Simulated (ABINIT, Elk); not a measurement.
An Elk input for a self-consistent single point of SnPt (P1, 4 atoms in the cell) (DFT, LDA (PW92), all-electron FP-LAPW, Elk's shipped species files, default APW+lo basis):

```
tasks
  0

rmtscf
  0.85

swidth
  0.00367493

maxscl
  100

avec
    7.8311574558   -0.0000000266    0.0000000000
   -3.9155787049    6.7819813110    0.0000000000
    0.0000000000    0.0000000000   10.3473465735

atoms
  2
  'Sn.in'
  2
  0.6568820000  0.3277610000  0.7441410000    0.0 0.0 0.0
  0.3328290000  0.6788220000  0.2513190000    0.0 0.0 0.0
  'Pt.in'
  2
  -0.0046950000  -0.0128320000  0.4970990000    0.0 0.0 0.0
  0.0149840000  0.0062500000  0.0074400000    0.0 0.0 0.0

ngridk
  5 5 4
```

Task: Write the same calculation as an input for ABINIT.

Result: This is the input that was run; spellings and numerical settings could be chosen otherwise.

```
# SnPt, PseudoDojo nc-sr-04 LDA standard
pp_dirpath "./"
pseudos "Sn.upf, Pt.upf"
acell 4.1440700000 4.1440700909 5.4755800000 Angstrom
rprim
         1.0000000000    0.0000000000    0.0000000000
        -0.4999999890    0.8660254101    0.0000000000
         0.0000000000    0.0000000000    1.0000000000
natom 4
ntypat 2
znucl 50 78
typat 1 1 2 2
xred
         0.6568820000    0.3277610000    0.7441410000
         0.3328290000    0.6788220000    0.2513190000
         0.9953050000    0.9871680000    0.4970990000
         0.0149840000    0.0062500000    0.0074400000
ecut 42
occopt 3
tsmear 0.1 eV
nband 41
kptopt 1
ngkpt 5 5 4
nshiftk 1
shiftk 0 0 0
nstep 50
tolvrs 1.0e-12
prtwf 0
prtden 0
```

Basis, cutoffs, solver keys and any potentials are the target program's own. This input uses DFT, LDA (PW92), plane waves, norm-conserving pseudopotentials (PseudoDojo nc-sr-04 LDA standard). LDA parametrisations can differ slightly between programs.

The starting cell comes from a database of computed structures (which also holds hypothetical and non-ambient phases and stackings), without a prior relaxation at this level. Its atoms were displaced at random from the sites of space group no. 194.
